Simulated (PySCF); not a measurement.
Br2Pb, charge -1, multiplicity 2. Atoms are numbered in the order given.

```xyz
3

Pb     0.0000     0.0000     0.7981
Br     0.0000     2.1955    -0.9350
Br     0.0000    -2.1955    -0.9350
```
Charge -1, spin multiplicity 2.

Geometry optimised at PBE0-D3(BJ)/def2-SVPD. The multiplicity is an assumed one; other spin states were not compared. The isomer is the one that the SMILES or the coordinates give; other isomers of the formula were not compared. The def2 effective core potentials stand for the cores of Pb; spin–orbit coupling is left out.

These are PBE0-D3(BJ)/def2-SVPD (PySCF) values and carry that method's errors.

Frequencies are harmonic and unscaled.

Computed normal modes with their intensities:
```
mode  ν (cm⁻¹)  IR (km/mol)  moving atoms (share of kinetic energy)
----  --------  -----------  --------------------------------------
1           44          0.4                        Br 83 %, Pb 17 %
2          152         49.4                        Br 68 %, Pb 32 %
3          163         17.5                        Br 74 %, Pb 26 %
```
